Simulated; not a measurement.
Input and output of a self-consistent single point for SrTe (I4mm, 2 atoms in the cell) (unnamed code).

Computed with PBE, PAW files (plane waves; the unnamed code).

The change in words: lattice scaled by 0.98; basis.ecutwfc: 420 eV → 460 eV. Reference geometry:
```
SrTe
1.0
    0.00000     3.33999     3.33999
    3.33999     0.00000     3.33999
    3.33999     3.33999     0.00000
Sr Te
1 1
Direct
  0.00749   0.00749   0.99251
  0.50000   0.50000   0.50000
```

Reference input (self-consistent single point, DFT, PBE, plane waves, PAW files): basis.ecutwfc = 420 eV; kpoints.mp_grid.grid = 7 7 7; hamiltonian.xc = pbe; hamiltonian.pseudopotentials = {kind: paw} (the program's default PAW files); scf.occupations.method = fermi_dirac; scf.occupations.width = 0.05 eV. This run's input differs from it in these lines:

Input for the unnamed code:
```diff
@@ -3,5 +3,5 @@
   lattice:
-    - [0.000000, 3.339990, 3.339990]
-    - [3.339990, 0.000000, 3.339990]
-    - [3.339990, 3.339990, 0.000000]
+    - [0.000000, 3.273190, 3.273190]
+    - [3.273190, 0.000000, 3.273190]
+    - [3.273190, 3.273190, 0.000000]
   atoms:
@@ -10,3 +10,3 @@
 basis:
-  ecutwfc: 420.0
+  ecutwfc: 460.0
 kpoints:
```

Output, abridged:

```
SCF iter   1: F=—  HF=-10528.143300 eV  |F-HF|=—  |Δ(HF+E_count)|=         —  Δρ=3.09e-2  dr2=1.18e0  ethr=3.10e-3  ⟨swp⟩=8.5  Hψ=5056  notcnv=0
all-band conjugate gradients solve this SCF's bands
preconditioner: auto → none
SCF iter   2: F=—  HF=-10527.728471 eV  |F-HF|=—  |Δ(HF+E_count)|=   4.15e-1  Δρ=1.09e-2  dr2=1.04e-1  ethr=3.10e-3  ⟨swp⟩=3.6  Hψ=1841  notcnv=0
SCF iter   3: F=—  HF=-10527.731924 eV  |F-HF|=—  |Δ(HF+E_count)|=   3.45e-3  Δρ=5.62e-3  dr2=1.73e-2  ethr=4.00e-4  ⟨swp⟩=3.0  Hψ=1058  notcnv=0
SCF iter   4: F=—  HF=-10527.742532 eV  |F-HF|=—  |Δ(HF+E_count)|=   1.06e-2  Δρ=7.92e-4  dr2=4.09e-4  ethr=6.67e-5  ⟨swp⟩=2.0  Hψ=1008  notcnv=0
SCF iter   5: F=—  HF=-10527.742717 eV  |F-HF|=—  |Δ(HF+E_count)|=   1.85e-4  Δρ=1.31e-4  dr2=5.27e-6  ethr=1.57e-6  ⟨swp⟩=2.9  Hψ=1175  notcnv=0
SCF iter   6: F=—  HF=-10527.742728 eV  |F-HF|=—  |Δ(HF+E_count)|=   1.09e-5  Δρ=1.60e-5  dr2=1.19e-7  ethr=2.03e-8  ⟨swp⟩=2.0  Hψ=886  notcnv=0
SCF iter   7: F=-10527.742728 eV  HF=-10527.742728 eV  |F-HF|=1.87e-8  |Δ(HF+E_count)|=   9.17e-8  Δρ=5.57e-6  dr2=2.92e-8  ethr=3.85e-10  ⟨swp⟩=9.6  Hψ=3855  notcnv=0
SCF 1 converged in 7 iterations: F = -10527.742728 eV  dr2 = 2.92e-8
Free energy (F): -10527.742728 eV
Internal energy: -10527.742728 eV  (E = F + TS)
E sigma→0 (E₀):  -10527.742728 eV
Fermi energy:    8.106559 eV
--- Forces (eV/Å), atoms counted from 1 ---
  atom   1  Sr     0.00000000     0.00000000    -0.15940871
  atom   2  Te    -0.00000000     0.00000000     0.15921704
--- Stress (GPa, compression-positive) ---
        2.963810       0.000000       0.000000
        0.000000       2.963810       0.000000
        0.000000       0.000000       3.084013
  P = ⅓ Tr σ = 3.0039 GPa (30.039 kbar)
  The stress holds the Pulay correction. Without it, at fixed plane waves, as pw.x and ABINIT print it: P = 2.9973 GPa
```

The run converged in 7 iterations. Against the reference run the free energy rises by 23.6 meV/atom, the pressure goes from 0.61 to 3.00 GPa, the largest force goes from 0.127 to 0.159 eV/Å and the gap on the mesh goes from 1.796 to 1.637 eV.

The starting cell has typed, rounded lattice constants, without a prior relaxation at this level. Its lattice was rescaled by up to half a per cent. One atom was moved a little off its site on purpose. For this run, on top of that: lattice scaled by 0.98. Spin-orbit coupling is off. The unnamed code's pressure includes its estimate of the finite-basis (Pulay) stress.
